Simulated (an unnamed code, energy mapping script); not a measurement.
## EuIO monolayer: energy mapping under PBE+U (6 eV)

Aim: the exchange couplings of EuIO monolayer from the energies of a few collinear orders, and the ordering temperature that they give.

Method: PBE with U = 6 eV on Eu f, ortho-atomic projectors; plane waves, U on orthogonalised atomic orbitals unless named otherwise, collinear spin, no spin–orbit coupling, in the unnamed code.

### 1. The starting structure

The cell holds 6 atoms: 2 Eu, 2 I and 2 O. Cell: a = 3.993 Å, b = 3.993 Å, c = 20.971 Å, α = 90.0°, β = 90.0°, γ = 90.0°. It derives from EuIO. one layer cut from the bulk crystal, unrelaxed, 15 A of vacuum. Vacuum lies along c.

A spin of about 6 μB marks Eu³⁺ (4f⁶), whose orbital moment cancels the spin once spin–orbit coupling acts (J = 0), so a spin-only order is wrong in kind for the real crystal.

A Hubbard U penalises fractional filling of the shell. It raises the cost of virtual hops to the neighbours, so couplings that rest on such hops usually weaken.

### 2. Which atoms carry moments

One run in the crystal's own cell, under PBE with U = 5.4 eV on Eu f, ortho-atomic projectors, shows which elements keep a moment. Transition or f elements with 0.3 μB or more enter the spin model; moments induced on other atoms do not.

Input file input.yaml:

```yaml
crystal:
  lattice:
    - [3.993, 0.0, 0.0]
    - [0.0, 3.993, 0.0]
    - [0.0, 0.0, 20.9709]
  atoms:
    - { symbol: Eu, position: [0.0, 0.5, 0.552564], spin: 7.0 }
    - { symbol: Eu, position: [0.5, 0.0, 0.447436], spin: 7.0 }
    - { symbol: I, position: [0.0, 0.5, 0.357638] }
    - { symbol: I, position: [0.5, 0.0, 0.642362] }
    - { symbol: O, position: [0.0, 0.0, 0.5] }
    - { symbol: O, position: [0.5, 0.5, 0.5] }
magnetization:
  spin_polarized: true
kpoints:
  mp_grid: { grid: [7, 7, 1] }
hamiltonian:
  xc: pbe
  hubbard:
    sites: [{ species: Eu, l: f, u_eff: 5.4 }]
    projectors: ortho-atomic
scf:
  occupations: { method: fermi_dirac, width: 0.05 }
output:
  eigenvalues: true
```

Run with:

```
$ dft run input.yaml --threads 4 --pin off --max-ram 8192MiB --backend cpu --events-out ev --progress --plain --runs-dir out
```

Numbers of over 12 decimals in the logs are rounded to 6 here.

The program printed:

```text
Engine: dft, aarch64-unknown-linux-gnu
Pseudopotentials: kind: paw
Pseudopotential: Eu, paw, valence charge 17, recommended cutoff 420 eV (normal), Eu.paw
Pseudopotential: I, paw, valence charge 17, recommended cutoff 420 eV (normal), I.paw
Pseudopotential: O, paw, valence charge 6, recommended cutoff 420 eV (normal), O.paw
Functional definition: PBE
  parameter kappa = 0.804
  parameter beta = 0.066725
  exchange = pbe_x(kappa = kappa, mu = beta*pi^2/3)
  correlation = pbe_c(beta = beta)
Crystal: 6 atoms, lattice volume = 334.361 Å³
Basis set: ecut = 420 eV, 6575 PW (Γ)
Bands: 58, of which v1, the nominal top of the filled ones, is band 40 counted from 1 (39 counted from 0)
Symmetry: 16 space group operations
Space group: P4/nmm (ITA 129), of the structure as read, at distance tolerance 6.9e-5 Å
Magnetic group: BNS 129.411 (UNI 1071), of the structure as read, at distance tolerance 6.9e-5 Å
k-points: 10 of 49
Non-local potential: Eu, projectors of the file, l = 0: 3, l = 1: 2, l = 2: 2, l = 3: 3
Non-local potential: I, projectors of the file, l = 0: 2, l = 1: 2, l = 2: 2, l = 3: 2
Non-local potential: O, projectors of the file, l = 0: 2, l = 1: 2, l = 2: 1
PAW form: soft (Blöchl's): semilocal exchange-correlation on the pseudo side does not see the compensation charge
PAW one-centre angular grid: Eu, 590 points (default); XC on 64 Gauss nodes
PAW one-centre angular grid: I, 590 points (default); XC on 64 Gauss nodes
PAW one-centre angular grid: O, 110 points (default); XC on 64 Gauss nodes
Initial density: superposition of atomic densities (neutral atoms: chi_scale 0, normalization atom)
Initial wavefunctions: pseudopotential atomic-orbital guess
Functional: x = pbe(κ = 0.804, μ = 0.219515), c = pbe(β = 0.066725)
SCF iter   1: F=—  HF=-33704.200818 eV  |F-HF|=—  |Δ(HF+E_count)|=         —  Δρ=4.13e-2 (↑4.13e-2 ↓4.03e-2)  dr2=3.75e1  dr2_m=8.21e-1  M=13.132 μB ∫|m|=13.760 μB  β_m=0.30  ethr=3.10e-3  ⟨swp⟩=7.4  Hψ=5175  notcnv=0  defer=26
preconditioner: auto → Resta (q_TF=auto, 2.150 Å⁻¹)  ε∞=2.2  [insulator: Δε(μ)=0.370 eV  Ē_g=13.556 eV  σ=0.050 eV  W_gap=0.91  n_scr=50 (ndim 8)  ℏωp=14.7 eV  f_vac=0.562  D(μ)=0.68/eV (n_scr^D=4)  ε∞_Penn≈2.2  vacuum switching on, ρ_ref=1.3e-2 e/Å³]
spin=Collinear: Resta preconditioning applied to the charge; magnetization (m = ρ↑ − ρ↓) channel mixes plain (no charge-response kernel on spin).
SCF iter   2: F=—  HF=-33698.720275 eV  |F-HF|=—  |Δ(HF+E_count)|=    5.48e0  Δρ=1.81e-2 (↑1.81e-2 ↓1.55e-2)  dr2=8.57e-1  dr2_m=6.21e-1  M=12.179 μB ∫|m|=13.933 μB  β_m=0.31  ethr=3.10e-3  ⟨swp⟩=5.2  Hψ=3128  notcnv=0  defer=5
[...]
SCF iter   9: F=-33700.592094 eV  HF=-33700.592094 eV  |F-HF|=5.19e-8  |Δ(HF+E_count)|=   3.07e-8  Δρ=2.02e-6 (↑2.02e-6 ↓1.10e-6)  dr2=5.78e-8  dr2_m=1.76e-9  M=12.006 μB ∫|m|=12.387 μB  β_m=1.00  ethr=3.09e-11  ⟨swp⟩=1.1  Hψ=3305  notcnv=0
Mixer restart at iter 9: flushing history
SCF iter  10: F=-33700.592094 eV  HF=-33700.592094 eV  |F-HF|=5.95e-7  |Δ(HF+E_count)|=   1.11e-7  Δρ=4.61e-6 (↑4.61e-6 ↓3.23e-6)  dr2=6.42e-7  dr2_m=6.84e-9  M=12.006 μB ∫|m|=12.387 μB  β_m=1.00  ethr=3.09e-11  ⟨swp⟩=3.1  Hψ=2269  notcnv=0  κ⁻¹=1.0e0(r=1)
SCF iter  11: F=-33700.592094 eV  HF=-33700.592094 eV  |F-HF|=4.25e-8  |Δ(HF+E_count)|=   1.14e-7  Δρ=2.45e-6 (↑2.45e-6 ↓9.50e-7)  dr2=4.13e-8  dr2_m=3.69e-9  M=12.006 μB ∫|m|=12.387 μB  ethr=3.09e-11  ⟨swp⟩=1.2  Hψ=3395  notcnv=0
SCF 1 converged in 11 iterations: F = -33700.592094 eV  dr2 = 4.13e-8
[...]
SCF converged after 36 iterations (25 of them in the search for the orbital order of the open f shells)
an eigenvalue changed by more than its tolerance at an iteration that met the thresholds in force, so the SCF went on 2 times, its first undamped step at iteration 9 of the SCF that gives the result: the last check found none over its tolerance
Magnetization: 12.0064 μB (46.0032 up, 33.9968 down)
Absolute magnetization: 12.3869 μB (∫|ρ↑−ρ↓|, with the PAW one-centre terms)
Spin contamination: 0.0591 ħ² per cell (⟨S²⟩ above its minimum at these occupations)
Per-site moments (μB) at R_I (Å): [(5.878082, 0.940745), (5.878082, 0.940745), (-0.028327, 1.399966), (-0.028327, 1.399966), (-0.059255, 0.940745), (-0.059255, 0.940745)]
Free energy (F): -33700.592094 eV
Harris-Foulkes:  -33700.592094 eV  (|F-HF|=4.25e-8)
Internal energy: -33700.585694 eV  (E = F + TS)
E sigma→0 (E₀):  -33700.588894 eV
Entropy (-TS):   -0.006400 eV (-1.067 meV/atom)
Fermi energy:    0.347722 eV
--- Per-component energies (eV) ---
  E_band       = -1466.031743
  E_kinetic    = 1471.771208
  E_local      = -61291.399844  (includes V_loc(G=0)·N_el)
  E_nonlocal   = 770.049502
  E_hartree    = 29889.505264
  E_xc         = -781.072862
  E_vxc        = -880.516462  (∫ρ·V_xc dr)
  E_hubbard    = 0.783320  (on-site DFT+U / exact-exchange correction)
  E_vhub       = -31.595097  (the Hubbard potential's part of the band-sum identity)
  E_paw        = -22676.774501  (= ΣΔE_a)
  E_vpaw       = -1283.325397  (= ΣTr[D̂ρ^β])
  E_aug_tail   = 0.005006  (compensation charges beyond the density's cutoff)
  E_ewald      = 18916.547213
  E_smearing   = -0.006400  (= −TS)
  E_closure    = -0.000000  (closes the sum)
  Σ components = -33700.592094   (vs F -33700.592094, Δ=0.00e0)
--- Band table (eV; the first three rows and the last of 20) ---
  k-point 0 ↑: bands = [... 36 lower, -3.2930, -3.1660, -1.4221, -1.3640, -1.3640, -0.4887, -0.0965, -0.0965, ... 14 higher]
  k-point 1 ↑: bands = [... 36 lower, -3.2359, -3.1208, -1.6711, -1.5646, -0.9916, -0.8041, -0.5458, -0.4163, ... 14 higher]
  k-point 2 ↑: bands = [... 36 lower, -3.0325, -3.0009, -2.0201, -1.9155, -1.7145, -1.4284, -0.6855, -0.5115, ... 14 higher]
  k-point 9 ↓: bands = [... 36 lower, 4.2755, 4.3382, 4.9905, 4.9952, 5.0969, 5.1594, 5.1848, 5.1928, ... 14 higher]
Occupation matrices written to <dir>
```

The job ended after 2.1 min (4 threads of Arm Neoverse N1, shared host; peak memory 0.96 GiB).

Spin moment in the sphere by atom:

```tsv
atom	spin moment in the sphere (μB)
Eu1	5.88
Eu2	5.88
I3	-0.03
I4	-0.03
O5	-0.06
O6	-0.06
```

The run ends ferromagnetic; Eu carries the moments.

### 3. Seed run in the crystal's own cell

A corrected shell can settle in several orbital fillings. One parallel run, with an occupation width a fifth wider than the orders use, therefore is to supply the occupation matrices. All orders start from them.

Edit input.yaml of step 2 so:

```diff
@@ -19,6 +19,6 @@
   hubbard:
-    sites: [{ species: Eu, l: f, u_eff: 5.4 }]
+    sites: [{ species: Eu, l: f, u_eff: 6.0 }]
     projectors: ortho-atomic
 scf:
-  occupations: { method: fermi_dirac, width: 0.05 }
+  occupations: { method: fermi_dirac, width: 0.06 }
 output:
```

The program printed:

```text
[...]
Crystal: 6 atoms, lattice volume = 334.361 Å³
Basis set: ecut = 420 eV, 6575 PW (Γ)
Bands: 58, of which v1, the nominal top of the filled ones, is band 40 counted from 1 (39 counted from 0)
Symmetry: 16 space group operations
[...]
k-points: 10 of 49
[...]
SCF iter   1: F=—  HF=-33703.872203 eV  |F-HF|=—  |Δ(HF+E_count)|=         —  Δρ=4.22e-2 (↑4.22e-2 ↓4.03e-2)  dr2=3.87e1  dr2_m=8.54e-1  M=13.156 μB ∫|m|=13.853 μB  β_m=0.30  ethr=3.10e-3  ⟨swp⟩=7.5  Hψ=5211  notcnv=0  defer=35
[...]
SCF iter   7: F=-33700.511837 eV  HF=-33700.511837 eV  |F-HF|=4.90e-8  |Δ(HF+E_count)|=   6.76e-8  Δρ=2.90e-6 (↑1.96e-6 ↓2.90e-6)  dr2=6.67e-8  dr2_m=6.04e-9  M=12.003 μB ∫|m|=12.347 μB  ethr=1.25e-10  ⟨swp⟩=7.0  Hψ=4982  notcnv=0
SCF 1 converged in 7 iterations: F = -33700.511837 eV  dr2 = 6.67e-8
[...]
SCF converged after 29 iterations (22 of them in the search for the orbital order of the open f shells)
Magnetization: 12.0029 μB (46.0015 up, 33.9985 down)
Absolute magnetization: 12.3470 μB (∫|ρ↑−ρ↓|, with the PAW one-centre terms)
[...]
Per-site moments (μB) at R_I (Å): [(5.867821, 0.940745), (5.867821, 0.940745), (-0.024621, 1.399966), (-0.024621, 1.399966), (-0.054009, 0.940745), (-0.054009, 0.940745)]
Free energy (F): -33700.511837 eV
[...]
Internal energy: -33700.508382 eV  (E = F + TS)
E sigma→0 (E₀):  -33700.510110 eV
Entropy (-TS):   -0.003455 eV (-0.576 meV/atom)
Fermi energy:    0.451329 eV
[...]
--- Band table (eV; the first three rows and the last of 20) ---
  k-point 0 ↑: bands = [... 36 lower, -3.3226, -3.1772, -1.4258, -1.4005, -1.4005, -0.4898, -0.0946, -0.0946, ... 14 higher]
  k-point 1 ↑: bands = [... 36 lower, -3.2652, -3.1374, -1.6931, -1.6027, -1.0049, -0.8017, -0.5399, -0.4166, ... 14 higher]
  k-point 2 ↑: bands = [... 36 lower, -3.0553, -3.0391, -2.0607, -1.9276, -1.7135, -1.4358, -0.6888, -0.5134, ... 14 higher]
  k-point 9 ↓: bands = [... 36 lower, 4.3868, 4.3978, 5.1333, 5.1340, 5.2273, 5.3021, 5.3404, 5.3449, ... 14 higher]
Occupation matrices written to <dir>
```

Elapsed: 2.2 min, on 4 threads; peak memory 0.94 GiB; 5.3 min of CPU time.

Read from the output:

```
final state                       : ferromagnetic
electrons in the corrected shells : 6.120, 6.120 e
largest moment                    : 5.868 μB
```

### 4. Order 1: parallel, cell A of 6 atoms

Each cell gets its own parallel run on the same mesh, so that most of the mesh error cancels in the differences.

Input file input.yaml:

```yaml
crystal:
  lattice:
    - [3.993, 0.0, 0.0]
    - [0.0, 3.993, 0.0]
    - [0.0, 0.0, 20.9709]
  atoms:
    - { symbol: Eu, position: [0.0, 0.5, 0.552564], spin: 7.0 }
    - { symbol: Eu, position: [0.5, 0.0, 0.447436], spin: 7.0 }
    - { symbol: I, position: [0.0, 0.5, 0.357638] }
    - { symbol: I, position: [0.5, 0.0, 0.642362] }
    - { symbol: O, position: [0.0, 0.0, 0.5] }
    - { symbol: O, position: [0.5, 0.5, 0.5] }
magnetization:
  spin_polarized: true
kpoints:
  mp_grid: { grid: [7, 7, 1] }
hamiltonian:
  xc: pbe
  hubbard:
    sites:
      - { species: Eu, l: f, u_eff: 6.0 }
      - { site: 0, l: f, u_eff: 6.0, starting_ns: [{ spin: up, occupation_matrix: eu1_major }, { spin: down, occupation_matrix: eu1_minor }] }
      - { site: 1, l: f, u_eff: 6.0, starting_ns: [{ spin: up, occupation_matrix: eu2_major }, { spin: down, occupation_matrix: eu2_minor }] }
    projectors: ortho-atomic
    occupation_matrices:
      eu1_major:
        matrix:
          - [0.999, 0.0, 0.0, 0.0, 0.0, 0.0, 0.0]
          - [0.0, 0.999, 0.0, 0.0, 0.0, 0.0, 0.0]
          - [0.0, 0.0, 0.999, 0.0, 0.0, 0.0, 0.0]
          - [0.0, 0.0, 0.0, 0.06, 0.0, 0.0, 0.0]
          - [0.0, 0.0, 0.0, 0.0, 0.999, 0.0, 0.0]
          - [0.0, 0.0, 0.0, 0.0, 0.0, 0.999, 0.0]
          - [0.0, 0.0, 0.0, 0.0, 0.0, 0.0, 0.999]
      eu1_minor:
        matrix:
          - [0.007, 0.0, 0.0, 0.0, 0.0, 0.0, 0.0]
          - [0.0, 0.005, 0.0, 0.0, 0.0, -0.002, 0.0]
          - [0.0, 0.0, 0.005, 0.0, 0.0, 0.0, 0.002]
          - [0.0, 0.0, 0.0, 0.019, 0.0, 0.0, 0.0]
          - [0.0, 0.0, 0.0, 0.0, 0.009, 0.0, 0.0]
          - [0.0, -0.002, 0.0, 0.0, 0.0, 0.01, 0.0]
          - [0.0, 0.0, 0.002, 0.0, 0.0, 0.0, 0.01]
      eu2_major:
        matrix:
          - [0.999, 0.0, 0.0, 0.0, 0.0, 0.0, 0.0]
          - [0.0, 0.999, 0.0, 0.0, 0.0, 0.0, 0.0]
          - [0.0, 0.0, 0.999, 0.0, 0.0, 0.0, 0.0]
          - [0.0, 0.0, 0.0, 0.06, 0.0, 0.0, 0.0]
          - [0.0, 0.0, 0.0, 0.0, 0.999, 0.0, 0.0]
          - [0.0, 0.0, 0.0, 0.0, 0.0, 0.999, 0.0]
          - [0.0, 0.0, 0.0, 0.0, 0.0, 0.0, 0.999]
      eu2_minor:
        matrix:
          - [0.007, 0.0, 0.0, 0.0, 0.0, 0.0, 0.0]
          - [0.0, 0.005, 0.0, 0.0, 0.0, -0.002, 0.0]
          - [0.0, 0.0, 0.005, 0.0, 0.0, 0.0, 0.002]
          - [0.0, 0.0, 0.0, 0.019, 0.0, 0.0, 0.0]
          - [0.0, 0.0, 0.0, 0.0, 0.009, 0.0, 0.0]
          - [0.0, -0.002, 0.0, 0.0, 0.0, 0.01, 0.0]
          - [0.0, 0.0, 0.002, 0.0, 0.0, 0.0, 0.01]
scf:
  occupations: { method: fermi_dirac, width: 0.05 }
output:
  eigenvalues: true
  write_density: true
  write_potential: true
  elf: true
  volumetric_format: npy
```

The program printed:

```text
[...]
Crystal: 6 atoms, lattice volume = 334.361 Å³
Basis set: ecut = 420 eV, 6575 PW (Γ)
Bands: 57, of which v1, the nominal top of the filled ones, is band 40 counted from 1 (39 counted from 0)
Symmetry: 16 space group operations
[...]
k-points: 10 of 49
[...]
Starting moments: Σ|m| = 14 μB on 2 of 6 sites
[...]
SCF iter   1: F=—  HF=-33702.115178 eV  |F-HF|=—  |Δ(HF+E_count)|=         —  Δρ=1.26e-1 (↑1.01e-1 ↓1.26e-1)  dr2=2.69e1  dr2_m=3.54e1  M=12.000 μB ∫|m|=12.829 μB  β_m=1.00  ethr=3.10e-3  ⟨swp⟩=7.7  Hψ=4988  notcnv=0  defer=3
[...]
SCF iter   4: F=—  HF=-33696.224880 eV  |F-HF|=—  |Δ(HF+E_count)|=    4.81e0  Δρ=6.69e-3 (↑6.69e-3 ↓4.29e-3)  dr2=2.29e-1  dr2_m=3.81e-2  M=12.000 μB ∫|m|=12.336 μB  β_m=0.30  ethr=5.60e-4  ⟨swp⟩=3.6  Hψ=2497  notcnv=0  defer=102
[...]
spin-set hold released at iteration 4 (site moments contracting): the magnetisation degrees of freedom join the quasi-Newton model from the next iteration; the mixer history was flushed
SCF iter   5: F=—  HF=-33698.241221 eV  |F-HF|=—  |Δ(HF+E_count)|=    2.02e0  Δρ=4.42e-3 (↑4.42e-3 ↓4.39e-3)  dr2=8.09e-2  dr2_m=2.71e-2  M=12.003 μB ∫|m|=12.356 μB  β_m=0.65  ethr=2.87e-4  ⟨swp⟩=3.5  Hψ=2009  notcnv=0  defer=102
[...]
SCF iter  12: F=-33700.511440 eV  HF=-33700.511440 eV  |F-HF|=5.28e-8  |Δ(HF+E_count)|=   6.43e-7  Δρ=2.86e-6 (↑2.14e-6 ↓2.86e-6)  dr2=6.61e-8  dr2_m=5.07e-9  M=12.001 μB ∫|m|=12.343 μB  ethr=1.25e-10  ⟨swp⟩=13.3  Hψ=6120  notcnv=0
SCF 1 converged in 12 iterations: F = -33700.511440 eV  dr2 = 6.61e-8
[...]
WARN: The output density's exchange-correlation potential varies sharply where the density is thin. Do not read a vacuum level from v_tot or v_xc, or from such a field of the output density. On a cell that repeats whose density bears no net charge and no dipole along the vacuum's axis use v_es (v_loc + v_h of the components); under efield.dipole_correction with no amplitude use v_es + v_field, which holds any externa [...]
SCF converged after 12 iterations
Magnetization: 12.0010 μB (46.0005 up, 33.9995 down)
Absolute magnetization: 12.3433 μB (∫|ρ↑−ρ↓|, with the PAW one-centre terms)
[...]
Per-site moments (μB) at R_I (Å): [(5.866575, 0.940745), (5.866575, 0.940745), (-0.024324, 1.399966), (-0.024324, 1.399966), (-0.053881, 0.940745), (-0.053881, 0.940745)]
Free energy (F): -33700.511440 eV
[...]
Internal energy: -33700.510219 eV  (E = F + TS)
E sigma→0 (E₀):  -33700.510829 eV
Entropy (-TS):   -0.001220 eV (-0.203 meV/atom)
Fermi energy:    0.453330 eV
[...]
--- Specified on-site occupations, and those of the state reported ---
  electrons in the specified blocks: 12.2380 specified, 12.2374 found
  site 0 (l=f) ↑: largest change of an orbital's occupation 0.0009; electrons 6.0540 specified, 6.0537 found; spectral distance 0.0010
[...]
site 0 (l=f) ↓: largest change of an orbital's occupation 0.0004; electrons 0.0650 specified, 0.0650 found; spectral distance 0.0009
[...]
--- Band table (eV; the first three rows and the last of 20) ---
  k-point 0 ↑: bands = [... 36 lower, -3.3276, -3.1816, -1.4256, -1.4051, -1.4051, -0.4901, -0.0936, -0.0936, ... 13 higher]
  k-point 1 ↑: bands = [... 36 lower, -3.2703, -3.1418, -1.6955, -1.6075, -1.0065, -0.8011, -0.5401, -0.4168, ... 13 higher]
  k-point 2 ↑: bands = [... 36 lower, -3.0597, -3.0441, -2.0657, -1.9295, -1.7129, -1.4365, -0.6905, -0.5138, ... 13 higher]
  k-point 9 ↓: bands = [... 36 lower, 4.3723, 4.3832, 5.1214, 5.1222, 5.2166, 5.2906, 5.3274, 5.3319, ... 13 higher]
Occupation matrices written to <dir>
```

It took 29 s on 4 threads; peak memory 1.1 GiB; 82 s of CPU time.

Spin moment in the sphere by atom:

```tsv
atom	spin moment in the sphere (μB)
Eu1	5.87
Eu2	5.87
I3	-0.02
I4	-0.02
O5	-0.05
O6	-0.05
```

The run ends ferromagnetic.

Spin density in the ca plane at fractional y = 0.000, with atoms of Eu and I and O within 0.2 Å of it.

Ten even steps from '0' (0 e/Å³) to '9' (12 e/Å³), each cell a mean:
```
00000000000000000000000000000000000000000000
00000000000000000000000000000000000000000000
00000000000000000000000000000000000000000000
00000000000000000000120000000000000000000000
00000000000000000001792000000000000000000000
00000000000000000001461000000000000000000000
00000000000000000000000000000000000000000000
00000000000000000000000000000000000000000000
00000000000000000000000000000000000000000000
00000000000000000000000000000000000000000000
```
Columns run along c (16.0 Å, from fractional 0.09 to 0.86 of the cell), rows up along a (4.0 Å). Atoms in or near the plane, at fractional coordinates: Eu at (0.45, 0.50), I at (0.64, 0.50), O at (0.50, 0.00).

ELF in the ca plane at fractional y = 0.000, with atoms of Eu and I and O within 0.2 Å of it. It is the smooth field of the valence electrons, not physical close to the nuclei.

Ten even steps from '0' (0.00) to '9' (0.81), each cell a mean:
```
00000000000000001100159879830123322100000000
00000000000000000000125898511588888642100000
00000000000000000015774233114887789985310000
00000000000000000159989610027875468997420000
00000000000000000179318820038862537998521000
00000000000000000169649720037863247998520000
00000000000000000037997311016887678997410000
00000000000000000002432576312798889864200000
00000000000000001000038999721356665321000000
00000000000000001100279759930011110000000000
```
Columns run along c (16.0 Å, from fractional 0.09 to 0.86 of the cell), rows up along a (4.0 Å). Atoms in or near the plane, at fractional coordinates: Eu at (0.45, 0.50), I at (0.64, 0.50), O at (0.50, 0.00).

(Part 1 of 3 ends here.)

[Logs and program files are shortened in this print: banners, set-up blocks, solver, clock and traceback lines can be left out without a mark of their own.]

[Logs are printed without paths, hosts, clocks, repeated set-up lines and the standing remarks that a program may print on its own settings, such as how far it seeks lower states.]

[Hosts, paths, dates, database ids (printed as entryN), source tags and the programs' standing remarks are cut or masked in the printed files.]

[Where a cell is said to come from a database of computed structures, the database is the Materials Project.]
